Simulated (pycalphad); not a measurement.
CALPHAD calculation (pycalphad, COST 507 light-alloy database (1999)), 1 atm. The database dates from 1999; later assessments differ in places, in temperatures and in the compounds included. The system is extrapolated from its subsystems; higher-order compounds may be missing.

**Al-12.07Cr-15.43Cu (wt.%): equilibrium cooling sequence**

| T (K) | phases above | phases below |
|---|---|---|
| 1239.4 | liquid | AL4CR + liquid |
| 1123.6 | AL4CR + liquid | AL11CR2 + AL4CR + liquid |
| 1098.7 | AL11CR2 + AL4CR + liquid | AL11CR2 + liquid |
| 915.4 | AL11CR2 + liquid | AL11CR2 + AL13CR2 + liquid |
| 890.6 | AL11CR2 + AL13CR2 + liquid | AL13CR2 + liquid |
| 824.5 | AL13CR2 + liquid | AL13CR2 + fcc + liquid |
| 820.9 | AL13CR2 + fcc + liquid | AL13CR2 + ALCU_THETA + fcc |

Changes were sought between steps of 50 K, so a narrower field can be missed.

Database names, with the compositions (at.%) that they take in these runs: AL4CR: Al 80 Cr 20; AL11CR2: Al 85 Cr 15; AL13CR2: Al 87 Cr 13; ALCU_THETA: Al 67 Cu 32.
